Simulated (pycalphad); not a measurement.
# Al-Mg-Li at 652 °C

All values are pycalphad results on the COST 507 light-alloy database (1999) (1 atm), not direct measurements. These are 1990s assessments: newer ones move some temperatures and phases. Amounts are mole fractions of atoms.

Question: What is the equilibrium state of Al-8.533Mg-1.926Li (wt.%)?

Answer: liquid 1.000 (8.5 Mg, 1.9 Li wt.%).

Question: What is the equilibrium state of Al-3.729Mg-1.738Li (wt.%)?

Answer: liquid 1.000 (3.7 Mg, 1.7 Li wt.%).

Question: What is the equilibrium state of Al-3.86Mg-3.02Li (wt.%)?

Answer: liquid 1.000 (3.9 Mg, 3.0 Li wt.%).

Question: What is the equilibrium state of Al-1.386Mg-2.271Li (wt.%)?

Answer: liquid 1.000 (1.4 Mg, 2.3 Li wt.%).
